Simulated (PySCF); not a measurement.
Gas-phase reaction: 2 CO2 + 2 CH4 ⇌ C4H8 (isobutene) + 4 O

Method: PySCF energies (xtb for GFN2) plus ideal-gas RRHO corrections (1 bar). The comparison is the NASA 1993 polynomial table, which mixes measured and estimated data. † marks an energy on the PBE0/def2-TZVP geometry and frequencies; other levels use their own. MP2 freezes the core. 6-31G* has spherical d functions here. Open shells (unrestricted): O (multiplicity 3); the rest are closed-shell singlets. GFN2 has no spin-polarisation term. Spin-orbit splitting is ignored; it lowers the true energy and changes the entropy of O. B3LYP is the form with VWN-RPA correlation. MP2 isn't extrapolated to the basis-set limit.

```json
[
 {"level": "table", "ΔH°(298 K), kJ": "1915.8"},
 {"level": "B3LYP/def2-TZVP†", "ΔH°(298 K), kJ": "1927.8"},
 {"level": "GFN2-xTB", "ΔH°(298 K), kJ": "3353.2"},
 {"level": "HF/6-31G*", "ΔH°(298 K), kJ": "?"},
 {"level": "M06-2X/def2-TZVP†", "ΔH°(298 K), kJ": "?"},
 {"level": "MP2/def2-SVP†", "ΔH°(298 K), kJ": "1945.7"},
 {"level": "MP2/def2-TZVPP†", "ΔH°(298 K), kJ": "?"},
 {"level": "PBE0/def2-TZVP", "ΔH°(298 K), kJ": "?"},
 {"level": "LDA/def2-TZVP†", "ΔH°(298 K), kJ": "2338.0"},
 {"level": "ωB97M-V/def2-TZVP†", "ΔH°(298 K), kJ": "1918.1"}
]
```

Task: Fill in the missing entries.

Result: 
- HF/6-31G*, ΔH°(298 K), kJ: 1073.3
- M06-2X/def2-TZVP†, ΔH°(298 K), kJ: 1913.0
- MP2/def2-TZVPP†, ΔH°(298 K), kJ: 2002.2
- PBE0/def2-TZVP, ΔH°(298 K), kJ: 1895.9
